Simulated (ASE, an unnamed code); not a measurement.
One thermal frame of SnO2 (rutile type), cell Sn24O48, begun in the crystal structure [in the CHGNet run: it stayed crystalline; mean temperature 301 K (target 300 K); density 6.56 g/cm³, volume +7 % from the start crystal's], 300 K, computed in the unnamed code (plane waves, PAW) at several levels on the same positions and k-sampling (Γ only); no spin polarisation or spin-orbit coupling.

The frame comes from MD with CHGNet (ASE). The base level is PBE (cutoff 420 eV), whose static pressure on this k-sampling is -1.0 GPa. On the run's last frame a denser k-mesh moved the forces by 0.014 eV/Å rms, the static pressure by 0.36 GPa and the free energy by -18 meV/atom, which is about how far such values are converged. CHGNet's forces on these frames are only 0.73 times the DFT ones, so the atoms are displaced more than DFT's own dynamics would at this temperature. That check is the base level's. Differences between levels on one k-sampling err less than the absolute values. Cutoffs of the other levels: 500 eV for r2SCAN, the files' default (420 eV for most) otherwise. Volume per atom 12.72 Å³.

| level | static pressure less the base's (GPa) | rms force change from the base (eV/Å) | gap at the supercell's Γ (eV) | cost |
|---|---|---|---|---|
| PBE | 0 | 0 | 0.48 | (base) |
| r2SCAN | ___ | ___ | ___ | around 100 core-seconds (rough) |
| PBEsol | ___ | 0.04 | ___ | around 40 core-seconds (rough) |
| LDA | ___ | ___ | ___ | roughly 30 core-seconds |

Problem. Some entries are withheld; supply them.

Solution. 
- r2SCAN, static pressure less the base's (GPa): -7.5
- r2SCAN, rms force change from the base (eV/Å): 0.05
- r2SCAN, gap at the supercell's Γ (eV): 1.09
- PBEsol, static pressure less the base's (GPa): -5.7
- PBEsol, gap at the supercell's Γ (eV): 0.39
- LDA, static pressure less the base's (GPa): -10.5
- LDA, rms force change from the base (eV/Å): 0.08
- LDA, gap at the supercell's Γ (eV): 0.34

The unnamed code is a first-principles code.
